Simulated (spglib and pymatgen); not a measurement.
Space group I4/mmm (No. 139); a = b = 8.929 Å, c = 5.040 Å, α = β = γ = 90.00°

```csv
atom,site,symmetry,x,y,z
Dy,2a,4/mmm,0.0000,0.0000,0.0000
Al,8j,m2m.,0.0000,0.2220,0.5000
Al,8i,m2m.,0.0000,0.3375,0.0000
Cr,8f,..2/m,0.2500,0.2500,0.2500
```

### Question
List all atoms of the conventional cell.

### Answer
26 atoms, in fractional coordinates:

| atom | x | y | z |
|---|---|---|---|
| Dy | 0.0000 | 0.0000 | 0.0000 |
| Dy | 0.5000 | 0.5000 | 0.5000 |
| Al | 0.0000 | 0.2220 | 0.5000 |
| Al | 0.0000 | 0.7780 | 0.5000 |
| Al | 0.2220 | 0.0000 | 0.5000 |
| Al | 0.2780 | 0.5000 | 0.0000 |
| Al | 0.5000 | 0.2780 | 0.0000 |
| Al | 0.5000 | 0.7220 | 0.0000 |
| Al | 0.7220 | 0.5000 | 0.0000 |
| Al | 0.7780 | 0.0000 | 0.5000 |
| Al | 0.0000 | 0.3375 | 0.0000 |
| Al | 0.0000 | 0.6625 | 0.0000 |
| Al | 0.1625 | 0.5000 | 0.5000 |
| Al | 0.3375 | 0.0000 | 0.0000 |
| Al | 0.5000 | 0.1625 | 0.5000 |
| Al | 0.5000 | 0.8375 | 0.5000 |
| Al | 0.6625 | 0.0000 | 0.0000 |
| Al | 0.8375 | 0.5000 | 0.5000 |
| Cr | 0.2500 | 0.2500 | 0.2500 |
| Cr | 0.2500 | 0.2500 | 0.7500 |
| Cr | 0.2500 | 0.7500 | 0.2500 |
| Cr | 0.2500 | 0.7500 | 0.7500 |
| Cr | 0.7500 | 0.2500 | 0.2500 |
| Cr | 0.7500 | 0.2500 | 0.7500 |
| Cr | 0.7500 | 0.7500 | 0.2500 |
| Cr | 0.7500 | 0.7500 | 0.7500 |

Structure: Materials Project mp-985207, relaxed with DFT. (spglib and pymatgen; tolerance 0.01 Å.)
